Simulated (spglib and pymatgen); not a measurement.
```yaml
crystal:
  lattice:
    - [5.30702, 0.00000, 0.00000]
    - [-2.65351, 4.59601, 0.00000]
    - [0.00000, 0.00000, 4.19445]
  atoms:
    - { symbol: Ca, position: [0.00000, 0.00000, 0.00000] }
    - { symbol: Zn, position: [0.50000, 0.00000, 0.50000] }
    - { symbol: Zn, position: [0.50000, 0.50000, 0.50000] }
    - { symbol: Zn, position: [0.00000, 0.50000, 0.50000] }
    - { symbol: Zn, position: [0.33333, 0.66667, 0.00000] }
    - { symbol: Zn, position: [0.66667, 0.33333, 0.00000] }
```

Q: Convert this structure to an XYZ file.

A: 
```xyz
6
Lattice="5.3070 0.0000 0.0000 -2.6535 4.5960 0.0000 0.0000 0.0000 4.1944" Properties=species:S:1:pos:R:3 pbc="T T T"
Ca     0.0000     0.0000     0.0000
Zn     2.6535     0.0000     2.0972
Zn     1.3268     2.2980     2.0972
Zn    -1.3268     2.2980     2.0972
Zn     0.0000     3.0640     0.0000
Zn     2.6535     1.5320     0.0000
```

Structure: Materials Project mp-1734, relaxed with DFT. By spglib and pymatgen, symprec 0.01 Å.
